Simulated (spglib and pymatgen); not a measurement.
Film: ZrMnF6, Fm-3m (No. 225), a = b = c = 8.2284 Å, α = β = γ = 90.00°.

Substrate: SrTiO3, Pm-3m (No. 221), a = b = c = 3.9127 Å, α = β = γ = 90.00°; face (001).

Q: Find a small coincidence cell for low-index faces of ZrMnF6 on SrTiO3 (001), and its misfit.

A: One answer among several that fit: lattice matching after Zur and McGill, cells up to 250 Å², about 3 % in length and 1 % in angle, strain as put on the film; geometry alone, chemistry at the interface ignored.

```tsv
film face	film meshes	substrate meshes	area (Å²)	side 1 (Å)	side 2 (Å)	angle (°)	strain 1 (%)	strain 2 (%)
(001)	4	9	137.8	11.74	11.74	90.0	+0.9	+0.9
(110)	none	–	–	–	–	–	–	–
(111)	8	15	229.6	11.74	19.56	90.0	+0.9	-2.9
(211)	none	–	–	–	–	–	–	–
```

SrTiO3: Coordinates from mp-5229 of the Materials Project (computed, not measured).

Coordinates from mp-1206098 of the Materials Project (computed, not measured). Analysis: spglib and pymatgen, 0.01 Å.
